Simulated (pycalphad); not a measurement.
CALPHAD calculation (pycalphad, COST 507 light-alloy database (1999)), 1 atm. The database dates from 1999; later assessments differ in places, in temperatures and in the compounds included. The system is extrapolated from its subsystems; higher-order compounds may be missing. Amounts are mole fractions of atoms. Diffusion is slow at the low end, where real alloys seldom reach equilibrium.

Give the equilibrium state of Al-8.461Cu-5.134Zn (wt.%) at 107 °C.

fcc, fraction 0.878, with 0.01 Cu, 4.7 Zn wt.%; ALCU_THETA, fraction 0.117, with 54.1 Cu, no Zn wt.%; hcp (Zn), fraction 0.006, with 0.02 Cu, 99.93 Zn wt.%.

Give the equilibrium state of Al-8.461Cu-5.134Zn (wt.%) at 547 °C.

fcc, fraction 0.857, with 4.1 Cu, 4.3 Zn wt.%; liquid, fraction 0.143, with 29.8 Cu, 9.0 Zn wt.%.

Database names, with the compositions (at.%) that they take in these runs: ALCU_THETA: Al 67 Cu 32. An entry "none" or "no" means that the model of the phase leaves that element out.
